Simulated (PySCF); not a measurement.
Gas-phase reaction: 3 SnH₂Cl₂ + C₂H₃ (vinyl) + C₂H₅ = Sn(CH₃)₄ + 2 SnHCl₃

Computed with PySCF (xtb for GFN2) and rigid-rotor harmonic-oscillator thermochemistry at 1 bar. † marks an energy on the PBE0/def2-TZVP geometry and frequencies; other levels use their own. Open shells (unrestricted): C₂H₃ (vinyl) (multiplicity 2), C₂H₅ (multiplicity 2); the rest are closed-shell singlets. GFN2 has no spin-polarisation term. Sn: scalar-relativistic def2 core potential, no spin-orbit coupling. SnH₂Cl₂, SnHCl₃: computed as isolated molecules; such fragments, hydroxides, amides, oligomers or adducts are transient or little studied in the gas.

GFN2-xTB gives ΔH°(298 K) = -472 kJ.

### Question
What do LDA/def2-TZVP†, PBE/def2-SVP, PBE0/def2-SVP† give?

### Answer
LDA/def2-TZVP†: -637 kJ; PBE/def2-SVP: -542 kJ; PBE0/def2-SVP†: -543 kJ. For scale, ΔH°(298 K) is -472 kJ at this level, -574 kJ at ωB97M-V/def2-TZVP†, and runs from -637 to -472 kJ over the 12 levels computed († marks an energy on the PBE0/def2-TZVP geometry).
